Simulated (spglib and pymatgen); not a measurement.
```cif
data_Cl2La2Te2
_chemical_formula_sum 'La2 Te2 Cl2'
_space_group_name_H-M_alt 'P4/nmm :1'
_space_group_IT_number 129
_space_group_name_Hall 'P 4ab 2ab -1ab'
_cell_length_a 4.55521
_cell_length_b 4.55521
_cell_length_c 8.32011
_cell_angle_alpha 90.000
_cell_angle_beta 90.000
_cell_angle_gamma 90.000
loop_
_space_group_symop_operation_xyz
  'x, y, z'
  '-y+1/2, x+1/2, z'
  '-x, -y, z'
  'y+1/2, -x+1/2, z'
  'x+1/2, -y+1/2, -z'
  '-y, -x, -z'
  '-x+1/2, y+1/2, -z'
  'y, x, -z'
  '-x+1/2, -y+1/2, -z'
  'y, -x, -z'
  'x+1/2, y+1/2, -z'
  '-y, x, -z'
  '-x, y, z'
  'y+1/2, x+1/2, z'
  'x, -y, z'
  '-y+1/2, -x+1/2, z'
loop_
_atom_site_label
_atom_site_type_symbol
_atom_site_symmetry_multiplicity
_atom_site_Wyckoff_symbol
_atom_site_fract_x
_atom_site_fract_y
_atom_site_fract_z
_atom_site_occupancy
La1 La 2 c 0.50000 0.00000 0.24090 1
Te1 Te 2 c 0.00000 0.50000 0.36193 1
Cl1 Cl 2 a 0.00000 0.00000 0.00000 1
```

Problem. Describe the stacking of atomic layers parallel to (110) and the surface mesh of an ideal cut.

Solution. Surface mesh 6.442 Å × 8.320 Å, angle 90.0°, area 53.60 Å². The stacking repeats (up to a lateral shift) every 3.221 Å. Layers (atoms within 0.1 Å grouped), per mesh:

| layer | height (Å) | atoms | formal charge | gap to next (Å) |
|---|---|---|---|---|
| 1 | 0.00 | La2 Te2 | +2 | 1.61 |
| 2 | 1.61 | Cl2 | -2 | 1.61 |

With formal charges La +3, Te -2, Cl -1: every repeat unit of whole layers carries a dipole, Tasker type III (polar); the ideal cut needs charge compensation.

Structure: Materials Project mp-1018752, relaxed with DFT. (spglib and pymatgen; tolerance 0.01 Å.)
